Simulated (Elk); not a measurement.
# Optical response of NaScTe2, part 2 of 2

Wanted: where NaScTe2 starts to absorb, how strongly, and its refractive index.

Elk 11.2.3 (patched build); DFT, PBE, all-electron APW+lo, Dirac cores, scalar-relativistic bands, independent-particle optical response without local fields.

So far. Step 2 (Ground state): There is a gap, 0.68 eV on this mesh (points off the mesh can give less), so no carriers' term is needed.

### Step 3. Independent particles (continued)

The Im ε has structure finer than the step of the table below, so its rows give means over 0.5 eV, whole bins alone (the curve runs from 0 to 21.9 eV). Peaks (eV: height): E ∥ x 1.54: 11.0, 2.09: 13.7, 3.58: 10.9, 6.33: 6.88, 7.04: 6.43; E ∥ z 3.52: 10.7, 4.13: 8.75, 4.84: 8.68, 6.00: 10.8.

Sum at mesh points, not converged in k; values under the direct gap are tails of Lorentzian lines. Im ε against photon energy; means over each step:

| photon energy (eV) | E ∥ x | E ∥ z |
| --- | --- | --- |
| 0.5 | 0.254 | 0.0691 |
| 1.0 | 1.74 | 0.194 |
| 1.5 | 8.07 | 0.846 |
| 2.0 | 11.4 | 4.30 |
| 2.5 | 6.87 | 5.23 |
| 3.0 | 8.12 | 6.98 |
| 3.5 | 10.3 | 9.89 |
| 4.0 | 8.93 | 8.01 |
| 4.5 | 7.66 | 7.46 |
| 5.0 | 5.54 | 8.17 |
| 5.5 | 5.00 | 8.63 |
| 6.0 | 6.07 | 9.70 |
| 6.5 | 5.54 | 5.97 |
| 7.0 | 6.12 | 3.85 |
| 7.5 | 4.97 | 3.49 |
| 8.0 | 3.56 | 3.31 |
| 8.5 | 2.82 | 3.06 |
| 9.0 | 2.49 | 2.56 |
| 9.5 | 2.12 | 2.21 |
| 10.0 | 1.64 | 1.83 |
| 10.5 | 1.21 | 1.50 |
| 11.0 | 1.01 | 1.06 |
| 11.5 | 0.939 | 0.946 |
| 12.0 | 0.778 | 0.828 |
| 12.5 | 0.648 | 0.614 |
| 13.0 | 0.539 | 0.533 |
| 13.5 | 0.500 | 0.478 |
| 14.0 | 0.352 | 0.425 |
| 14.5 | 0.259 | 0.365 |
| 15.0 | 0.279 | 0.386 |
| 15.5 | 0.283 | 0.319 |
| 16.0 | 0.249 | 0.285 |
| 16.5 | 0.232 | 0.241 |
| 17.0 | 0.201 | 0.208 |
| 17.5 | 0.199 | 0.179 |
| 18.0 | 0.185 | 0.155 |
| 18.5 | 0.162 | 0.126 |
| 19.0 | 0.143 | 0.112 |
| 19.5 | 0.133 | 0.108 |
| 20.0 | 0.110 | 0.102 |
| 20.5 | 0.0960 | 0.0963 |
| 21.0 | 0.0962 | 0.0834 |
| 21.5 | 0.0904 | 0.0758 |

The reflectivity at normal incidence has structure finer than the step of the table below, so its rows give means over 0.5 eV, whole bins alone (the curve runs from 0 to 21.9 eV). Peaks (eV: height): E ∥ x 2.09: 42.1, 3.63: 38.8, 6.44: 38.0, 7.59: 46.1, 10.34: 48.3, 14.14: 41.8; E ∥ z 3.52: 37.4, 6.60: 52.9, 10.62: 48.0.

Sum at mesh points, not converged in k. Reflectivity at normal incidence against photon energy; means over each step:

```
photon energy (eV)  E ∥ x (%)  E ∥ z (%)
               0.5       30.9       24.1
               1.0       34.8       25.3
               1.5       38.2       28.5
               2.0       39.4       31.3
               2.5       29.7       29.9
               3.0       32.9       32.9
               3.5       37.5       36.2
               4.0       36.3       32.2
               4.5       37.1       31.0
               5.0       31.5       33.9
               5.5       26.5       34.9
               6.0       30.3       44.5
               6.5       33.5       50.5
               7.0       34.8       41.9
               7.5       43.7       38.2
               8.0       42.6       35.6
               8.5       42.0       37.8
               9.0       40.4       38.6
               9.5       42.4       39.1
              10.0       45.5       40.5
              10.5       46.0       44.4
              11.0       43.6       45.2
              11.5       40.9       41.2
              12.0       39.8       41.2
              12.5       41.7       42.9
              13.0       37.9       38.3
              13.5       36.7       34.2
              14.0       40.3       32.0
              14.5       32.5       25.2
              15.0       20.0       20.8
              15.5       17.2       20.7
              16.0       13.7       17.1
              16.5       11.0       13.9
              17.0       8.98       11.5
              17.5       6.58       8.80
              18.0       6.05       7.09
              18.5       4.82       5.43
              19.0       3.99       4.03
              19.5       3.38       3.19
              20.0       2.75       2.66
              20.5       2.09       2.12
              21.0       1.76       1.84
              21.5       1.46       1.41
```

The loss function −Im 1/ε at q → 0 has structure finer than the step of the table below, so its rows give means over 1 eV, whole bins alone (the curve runs from 0 to 21.9 eV). Peaks (eV: height): E ∥ x 14.7: 4.08; E ∥ z 14.4: 2.91, 15.6: 3.16.

Sum at mesh points, not converged in k; values under the direct gap are tails of Lorentzian lines. Loss function −Im 1/ε at q → 0 against energy loss; means over each step:

```csv
energy loss (eV),E ∥ x,E ∥ z
1,0.00943,0.00249
2,0.0606,0.0286
3,0.0709,0.0501
4,0.105,0.0970
5,0.174,0.108
6,0.163,0.103
7,0.172,0.194
8,0.212,0.263
9,0.288,0.302
10,0.341,0.356
11,0.534,0.479
12,0.748,0.707
13,1.21,1.25
14,2.20,2.14
15,3.36,2.69
16,2.60,2.96
17,1.62,2.10
18,1.06,1.13
19,0.653,0.549
20,0.394,0.356
21,0.261,0.240
```

Optical constants at common wavelengths, from n + ik = √ε:

```
wavelength (nm)   n x    k x  R (%) x   1/α x   n z    k z  R (%) z   1/α z
           1550  3.64  0.076     32.4  1.6 µm  2.97  0.021     24.6  5.9 µm
            800  4.02  1.371     40.6   46 nm  3.31  0.116     28.8  548 nm
            633  3.61  1.589     39.3   32 nm  3.38  0.657     31.1   77 nm
            450  2.83  1.131     29.0   32 nm  3.21  0.805     30.2   44 nm
            405  3.13  1.369     33.9   24 nm  3.36  1.082     33.4   30 nm
            308  2.38  1.808     35.2   14 nm  2.72  1.489     32.2   16 nm
            248  1.69  1.565     30.2   13 nm  2.40  1.746     34.3   11 nm
```

Below the direct gap, k and the depth come from the tails of the Lorentzian lines, not from transitions.

Rows near the edge hang on the gap, which this functional as a rule makes too small, and phonon-assisted absorption is left out.

### Step 4. What came out

```
electronic dielectric constant ε∞, mean over x, y and z (by symmetry where fewer were run) (independent particles) : 10.6
centre of weight of the strongest loss peak in the window, first axis                                              : 15.0 eV
```

What this shows: At this level (PBE, independent particles) NaScTe2 has a mean ε∞ = 10.6 and n = 3.64 at 1550 nm (E ∥ x). On the mesh the gap is 0.68 eV and the least direct gap 1.23 eV, so on this mesh the band edges lie at different points. The static values by axis are 11.67 (x), 8.39 (z). Excitons and phonon-assisted transitions are missing, and so are local fields; PBE gaps are as a rule too small, which pulls the onset down and ε∞ up. Spin-orbit coupling is left out although heavy atoms are present. The sum runs over mesh points 0.19 Å⁻¹ apart with no interpolation, so peaks are partly noise of the mesh; over so small a direct gap single mesh points weigh heavily, so ε∞, n and their changes from run to run can be far off. Besides steps told in other documents, this task had 3 steps that ran out of time; those not told in a step above aren't shown.

Measured cost of this study's runs, whether or not they are used above (Elk, PBE, LAPW, NaScTe2, 4 atoms, k-mesh 9×9×9), all on 4 threads of Arm Neoverse V2, shared host:

| run | wall time |
| --- | --- |
| SCF | 62 s |
| independent-particle spectrum | 7.4 s |

Each time is that of one step. Some steps read the files of earlier runs, which need not all be listed here.

[Machine, clock and banner lines and Python warnings are left out of the logs.]

[Logs are printed without paths, hosts, clocks, repeated set-up lines and the standing remarks that a program may print on its own settings, such as how far it seeks lower states.]

[Hosts, paths, dates, database ids (printed as entryN), source tags and the programs' standing remarks are cut or masked in the printed files.]
